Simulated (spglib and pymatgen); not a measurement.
# LaNi3B in Imma

Space group Imma (No. 74); a = 4.909 Å, b = 7.083 Å, c = 8.223 Å, α = β = γ = 90.00°

```
atom  site  symmetry       x       y       z
----  ----  --------  ------  ------  ------
La      4e       mm2  0.0000  0.2500  0.5739
Ni      8g       .2.  0.2500  0.0738  0.2500
Ni      4a     2/m..  0.0000  0.0000  0.0000
B       4e       mm2  0.0000  0.2500  0.1315
```

Task: List all atoms of the conventional cell.

Result: 20 atoms, in fractional coordinates:

```csv
atom,x,y,z
La,0.0000,0.2500,0.5739
La,0.0000,0.7500,0.4261
La,0.5000,0.2500,0.9261
La,0.5000,0.7500,0.0739
Ni,0.2500,0.0738,0.2500
Ni,0.2500,0.4262,0.2500
Ni,0.2500,0.5738,0.7500
Ni,0.2500,0.9262,0.7500
Ni,0.7500,0.0738,0.2500
Ni,0.7500,0.4262,0.2500
Ni,0.7500,0.5738,0.7500
Ni,0.7500,0.9262,0.7500
Ni,0.0000,0.0000,0.0000
Ni,0.0000,0.5000,0.0000
Ni,0.5000,0.0000,0.5000
Ni,0.5000,0.5000,0.5000
B,0.0000,0.2500,0.1315
B,0.0000,0.7500,0.8685
B,0.5000,0.2500,0.3685
B,0.5000,0.7500,0.6315
```

Structure: Materials Project mp-1205795, relaxed with DFT. Analysis: spglib and pymatgen, 0.01 Å.
